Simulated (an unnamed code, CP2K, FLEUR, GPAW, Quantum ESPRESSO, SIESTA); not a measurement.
## Ge₃Pd (P1, 4 atoms in the cell) computed with different codes at matched settings

Self-consistent single point, at a second geometry (lattice scaled by 0.98). First geometry:

```
Ge3Pd
1.0
    4.14202     0.00000     0.00000
    0.00000     4.14202     0.00000
    0.00000     0.00000     4.14202
Ge Pd
3 1
Direct
  0.00127   0.49998   0.50067
  0.50090   0.99991   0.50202
  0.50431   0.49968   0.00060
  0.99351   0.00042   0.99671
```

Shared settings, as the unnamed code writes them: kpoints.mp_grid.grid = 5 5 5; scf.occupations.method = gaussian; scf.occupations.width = 0.02 Ry. Potentials and cutoffs stand in the table.

```csv
code,model,ΔF from the first geometry (meV/atom),pressure (GPa),largest force (eV/Å),cutoff
GPAW,"PBEsol, GPAW PAW datasets PBEsol (made by gpaw-setup)",-13.0,0.99,0.068,600 eV
unnamed code,"PBEsol, PAW files made with PBE",-13.0,0.93,0.064,30.9 Ry
CP2K,"PBEsol, GPW, TZVP-MOLOPT-SR-GTH basis, GTH-PBE potentials (GTH_POTENTIALS)",8.1,4.54,0.075,grid 500 Ry
FLEUR,"PBEsol, all-electron FLAPW (FLEUR), scalar-relativistic valence",–,–,0.067,Kmax 4 1/bohr
SIESTA,"GGA PBEsol, numerical atomic orbitals DZP, PseudoDojo PBEsol standard norm-conserving potentials (rewritten from UPF to PSML)",6.7,4.13,0.099,grid 300 Ry
Quantum ESPRESSO,"PBEsol, PSlibrary PAW (PBE) pseudopotentials",-10.4,1.09,0.067,40 Ry
```

Size of the force on each atom (eV/Å): Sizes of forces hide their directions.

```json
[
 {"code": "GPAW", "Ge1": "0.068", "Ge2": "0.035", "Ge3": "0.055", "Pd4": "0.005"},
 {"code": "unnamed code", "Ge1": "0.064", "Ge2": "0.032", "Ge3": "0.051", "Pd4": "0.002"},
 {"code": "CP2K", "Ge1": "0.075", "Ge2": "0.050", "Ge3": "0.072", "Pd4": "0.034"},
 {"code": "FLEUR", "Ge1": "0.067", "Ge2": "0.037", "Ge3": "0.056", "Pd4": "0.010"},
 {"code": "SIESTA", "Ge1": "0.099", "Ge2": "0.069", "Ge3": "0.087", "Pd4": "0.055"},
 {"code": "Quantum ESPRESSO", "Ge1": "0.067", "Ge2": "0.039", "Ge3": "0.058", "Pd4": "0.013"}
]
```

A dash marks a value that a program does not give, or that is left out as unsure.

On the unnamed code's run: spin polarisation is off.

The spread over the programs that give each value: ΔF from the first geometry within 21.1 meV/atom; pressure within 3.61 GPa; largest force within 0.035 eV/Å.

CP2K and SIESTA use small atom-centred bases, whose incompleteness enters pressures, forces and empty levels differently from a plane-wave cutoff. FLEUR treats all electrons, but the usual bases taken here (sphere radii, linearisation, local orbitals, empty states) were not tested for convergence, so the values are no reference for the others. The unnamed code's pressure is given at a fixed set of plane waves, as the other plane-wave codes print theirs; with its correction for the finite basis it is 0.97 GPa. In the pressure, CP2K (by 3.55) and SIESTA (by 3.13) lie more than 1 GPa from the median of the plane-wave programs.

The starting cell comes from a database of computed structures (which also holds hypothetical and non-ambient phases and stackings), without a prior relaxation at this level. Its atoms were displaced at random from the sites of space group no. 221. For this run, on top of that: lattice scaled by 0.98.

Left out of this page: Elk (not drawn, or without a comparable value).

Keys are those of the unnamed code.
